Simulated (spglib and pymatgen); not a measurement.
Space group C2/m (No. 12); a = 15.065 Å, b = 10.971 Å, c = 10.570 Å, α = 90.00°, β = 92.04°, γ = 90.00°

| atom | site | symmetry | x | y | z |
|---|---|---|---|---|---|
| Rb | 4g | 2 | 0.0000 | 0.2158 | 0.0000 |
| Re | 8j | 1 | 0.2017 | 0.3892 | 0.3725 |
| Re | 4i | m | 0.2630 | 0.5000 | 0.1934 |
| Br | 8j | 1 | 0.0502 | 0.3417 | 0.2994 |
| Br | 4i | m | 0.0772 | 0.0000 | 0.7403 |
| Br | 4i | m | 0.1589 | 0.0000 | 0.0369 |
| Br | 8j | 1 | 0.2628 | 0.2663 | 0.1885 |
| Br | 8j | 1 | 0.1614 | 0.1603 | 0.4967 |
| Br | 4i | m | 0.3595 | 0.0000 | 0.4367 |
| Br | 4i | m | 0.1308 | 0.5000 | 0.0450 |

Primitive lattice vectors (Å):
```
 7.5326  -5.4856   0.0000
 7.5326   5.4856   0.0000
-0.3769   0.0000  10.5636
```

### Question
Give the reciprocal lattice vectors (with 2π) and the volume of the Brillouin zone.

### Answer
rows in 1/Å:
```
 0.4171  -0.5727   0.0149
 0.4171   0.5727   0.0149
 0.0000   0.0000   0.5948
```

Zone volume 0.2841 Å⁻³.

### Question
Reduce the Γ-centred 3×3×2 Monkhorst–Pack mesh by symmetry and time reversal: how many points are left?

### Answer
8 of 18.

The structure is the DFT-relaxed one (GGA, GGA+U or r2SCAN) of Materials Project entry mp-582648. Analysis: spglib and pymatgen, 0.01 Å.
